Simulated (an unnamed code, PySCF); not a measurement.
Gas-phase reaction (SMILES): CC(C)C=O + H+ → CC(C)C=[OH+]; protonation at O, whose ΔH is minus the proton affinity.

Structures are relaxed separately at B3LYP-D3(BJ)/def2-TZVP in the unnamed code, one conformer each, not searched for the lowest. Cores are frozen in the correlated levels unless marked. No spin-orbit coupling. Non-relativistic. CBS marks a two-point X^-3 extrapolation of the correlation energy; Hartree-Fock from the larger set. [CCSD(T)-MP2]/basis is that difference in the basis named. Thermal terms are rigid-rotor harmonic-oscillator values from B3LYP-D3(BJ) frequencies (unnamed code or PySCF) at 298.15 K and 1 atm. 1 Eh = 627.5095 kcal/mol. The proton has no electrons: its energy is zero and its thermal terms are those of translation.

```tsv
species	E, RI-MP2/CBS(cc-pVTZ,cc-pVQZ)+[CCSD(T)-MP2]/cc-pVTZ (unnamed code) (Eh)	E, B3LYP-D3(BJ)/def2-TZVPD (unnamed code + dftd3) (Eh)	H - E (Eh)
CC(C)C=O	-232.18815	-232.57223	0.11953
H+	0.00000	0.00000	0.00236
CC(C)C=[OH+]	-232.50084	-232.88815	0.13287
```

Q: Work out ΔE and ΔH at 298.15 K at the first level, then ΔH at the second.

A: 
1. ΔE = [(-232.50084)] - [(-232.18815) + (0.00000)] = -0.31269 Eh = -196.2 kcal/mol at RI-MP2/CBS(cc-pVTZ,cc-pVQZ)+[CCSD(T)-MP2]/cc-pVTZ.
2. The terms H - E add up to 0.01098 Eh, so ΔH = (-0.31269 + (0.01098))×627.5095 = -189.3 kcal/mol.
3. At B3LYP-D3(BJ)/def2-TZVPD the same steps give ΔE = -198.2 and ΔH = -191.4 kcal/mol, a shift of -2.1 from the first level.
4. These values are not checked against measurement here, since the tables used lack a sound gas-phase enthalpy of formation for at least one species, or one in the same ion convention.
